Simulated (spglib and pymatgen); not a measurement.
Given:

```yaml
crystal:
  lattice:
    - [5.54823, 0.00000, 0.00000]
    - [0.00000, 7.97698, 0.00000]
    - [0.00000, 0.00000, 5.61608]
  atoms:
    - { symbol: Sr, position: [0.50750, 0.75000, 0.00220] }
    - { symbol: Sr, position: [0.49250, 0.25000, 0.99780] }
    - { symbol: Sr, position: [0.00750, 0.75000, 0.49780] }
    - { symbol: Sr, position: [0.99250, 0.25000, 0.50220] }
    - { symbol: Tc, position: [0.50000, 0.00000, 0.50000] }
    - { symbol: Tc, position: [0.50000, 0.50000, 0.50000] }
    - { symbol: Tc, position: [0.00000, 0.50000, 0.00000] }
    - { symbol: Tc, position: [0.00000, 0.00000, 0.00000] }
    - { symbol: O, position: [0.99710, 0.75000, 0.94150] }
    - { symbol: O, position: [0.00290, 0.25000, 0.05850] }
    - { symbol: O, position: [0.49710, 0.75000, 0.55850] }
    - { symbol: O, position: [0.50290, 0.25000, 0.44150] }
    - { symbol: O, position: [0.26060, 0.97210, 0.23950] }
    - { symbol: O, position: [0.73940, 0.02790, 0.76050] }
    - { symbol: O, position: [0.73940, 0.47210, 0.76050] }
    - { symbol: O, position: [0.26060, 0.52790, 0.23950] }
    - { symbol: O, position: [0.76060, 0.52790, 0.26050] }
    - { symbol: O, position: [0.23940, 0.47210, 0.73950] }
    - { symbol: O, position: [0.23940, 0.02790, 0.73950] }
    - { symbol: O, position: [0.76060, 0.97210, 0.26050] }
```

### Question
Reduce this cell to its standard setting and name the space group.

### Answer
Orthorhombic, point group mmm, Pearson symbol oP20; the primitive cell holds 20 atoms. Sites, in one of the equivalent choices of origin:

Space group Pnma (No. 62); a = 5.548 Å, b = 7.977 Å, c = 5.616 Å, α = β = γ = 90.00°

```
atom  site  symmetry       x       y       z
----  ----  --------  ------  ------  ------
Sr      4c       .m.  0.0075  0.7500  0.4978
Tc      4a        -1  0.0000  0.0000  0.0000
O       4c       .m.  0.0029  0.2500  0.0585
O       8d         1  0.2394  0.0279  0.7395
```

Structure: Materials Project mp-1188414, relaxed with DFT. Analysis: spglib and pymatgen, 0.01 Å.
